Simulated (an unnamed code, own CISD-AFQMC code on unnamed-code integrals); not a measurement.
CClF, SMILES `F[C]Cl` (lower singlet) (charge 0, multiplicity 1). This singlet lies 1.58 eV below the relaxed triplet at the level composite: frozen-core CCSD(T) with HF/cc-pVQZ and the correlation energy extrapolated as X^-3 from cc-pVTZ and cc-pVQZ, plus CCSDT(Q) minus CCSD(T) in cc-pVDZ // PBE0-D3(BJ)/def2-TZVP (unnamed code).

Z-matrix (Å, degrees):
```
C
F 1 1.2911
Cl 1 1.7381 2 106.70
```
Charge 0, spin multiplicity 1.

Frozen-core correlation energies in cc-pVDZ at a geometry from PBE0-D3(BJ)/def2-TZVP, on an HF energy of -596.71349 Ha (<S^2> = 0.00, restricted and unstable towards unrestricted orbitals). Wave-function levels are from the unnamed code, the walk from an own CISD-AFQMC code on the unnamed code integrals (time step 0.005/Ha, trial state from CCSD amplitudes, largest double 0.08).

| level | correlation energy (mHa) |
|---|---|
| MP2 | -434.5 |
| CCSD | -458.7 |
| CCSD(T) | -472.1 |
| CCSDT(Q) | -474.3 |

Q: What correlation energy does phaseless AFQMC give, and where does it lie among these levels?

A: -474.7 ± 0.4 mHa (one standard error). AFQMC minus each level: MP2 -40.1 mHa, CCSD -16.0 mHa, CCSD(T) -2.6 mHa, CCSDT(Q) -0.4 mHa.
